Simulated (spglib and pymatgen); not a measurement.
Space group R3, hexagonal axes (No. 146); a = 8.7071 Å, b = 8.7071 Å, c = 22.2384 Å, α = 90.00°, β = 90.00°, γ = 120.00°

```tsv
atom	site	symmetry	x	y	z
Al	3a	3.	0.0000	0.0000	0.8577
Nb	3a	3.	0.0000	0.0000	0.3587
Nb	3a	3.	0.0000	0.0000	0.1408
Nb	3a	3.	0.0000	0.0000	0.6398
P	9b	1	0.2938	0.0114	0.2487
P	9b	1	0.6655	0.0574	0.0859
O	9b	1	0.2000	0.0312	0.3053
O	9b	1	0.6363	0.1398	0.1408
O	9b	1	0.4689	0.3032	0.0275
O	9b	1	0.0302	0.1983	0.1941
O	9b	1	0.4740	0.1706	0.2400
O	9b	1	0.1699	0.2018	0.4086
O	9b	1	0.2020	0.1707	0.0918
O	9b	1	0.2015	0.0298	0.5916
```

**Question.** Compute the powder pattern for Cu Kα radiation (λ = 1.54184 Å).

**Answer.** Simulated powder pattern, Cu Kα, λ = 1.54184 Å (kinematic, ideal powder, no thermal factors, no anomalous dispersion; the 30 strongest lines at most, above 1 %, up to 2θ = 90°):

```
2θ (°)  I/Imax (%)                       hkl
------  ----------  ------------------------
12.39           10                (1 0 -1 1)
14.19           64                (0 1 -1 2)
19.84          100                (1 0 -1 4)
20.40           61                (1 1 -2 0)
23.70          100    (1 1 -2 3)+(2 -1 -1 3)
28.61           70                (0 2 -2 4)
31.65           17    (2 1 -3 1)+(3 -1 -2 1)
31.71           45    (2 -1 -1 6)+(1 1 -2 6)
35.39           24    (3 -1 -2 4)+(2 1 -3 4)
35.72           23                (3 0 -3 0)
42.05          6.7    (1 1 -2 9)+(2 -1 -1 9)
45.59           20    (1 2 -3 8)+(3 -2 -1 8)
46.39           18    (1 3 -4 4)+(4 -3 -1 4)
47.47          6.7               (0 2 -2 10)
48.50           15    (2 2 -4 6)+(4 -2 -2 6)
52.17           20  (2 1 -3 10)+(3 -1 -2 10)
52.38          6.9    (1 3 -4 7)+(4 -3 -1 7)
53.76          5.9  (2 -1 -1 12)+(1 1 -2 12)
54.94           12    (3 1 -4 8)+(4 -1 -3 8)
55.64           15    (5 -2 -3 4)+(3 2 -5 4)
55.87           21     (4 1 -5 0)+(1 4 -5 0)
59.22          6.9                (0 4 -4 8)
60.80           14  (4 -3 -1 10)+(1 3 -4 10)
61.67          6.1    (1 4 -5 6)+(5 -4 -1 6)
63.56          7.9               (2 0 -2 14)
63.96          6.2                (0 5 -5 4)
67.51          7.1  (3 -2 -1 14)+(1 2 -3 14)
71.73           12    (6 -1 -5 4)+(5 1 -6 4)
75.67          6.3                (6 0 -6 0)
82.43          6.0  (2 3 -5 14)+(5 -3 -2 14)
```

The structure is the DFT-relaxed one (GGA, GGA+U or r2SCAN) of Materials Project entry mp-1220763. (spglib and pymatgen; tolerance 0.01 Å.)
